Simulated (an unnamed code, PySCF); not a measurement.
Gas-phase reaction in SMILES: [SiH2]=[SiH2] → [SiH2]=[SiH2] as triplet, charge 0
Geometries: B3LYP-D3(BJ)/def2-TZVP minima from the unnamed code. Unstable Hartree-Fock reference: [SiH2]=[SiH2]. A spin state is the lowest found, not a proven ground state.

Property: adiabatic triplet-singlet gap (0 K, with B3LYP-D3(BJ) harmonic zero-point energies from PySCF), in kJ/mol. Valence correlation only, unless marked. Open shells are spin-unrestricted. No spin-orbit coupling. No relativistic terms. CBS(X,Y): correlation extrapolated as X^-3; Hartree-Fock from the larger set. The bracket is a focal-point correction in the basis named.

RI-MP2/CBS(aug-cc-pV(T+d)Z,aug-cc-pV(Q+d)Z)+[CCSD(T)-MP2]/aug-cc-pV(T+d)Z (unnamed code) gives 103.0 kJ/mol.

**Question.** Another calculation gave 88.5 kJ/mol. Which level was it?
A. MN15/def2-TZVPD (PySCF)
B. r2SCAN0/def2-TZVPD (unnamed code)
C. PBE-QIDH/def2-TZVPD (unnamed code)
D. PBE/def2-TZVPD (unnamed code)

**Answer.** D, PBE/def2-TZVPD (unnamed code). The others give 100.8 (MN15), 59.9 (r2SCAN0), 75.7 (PBE-QIDH) kJ/mol.
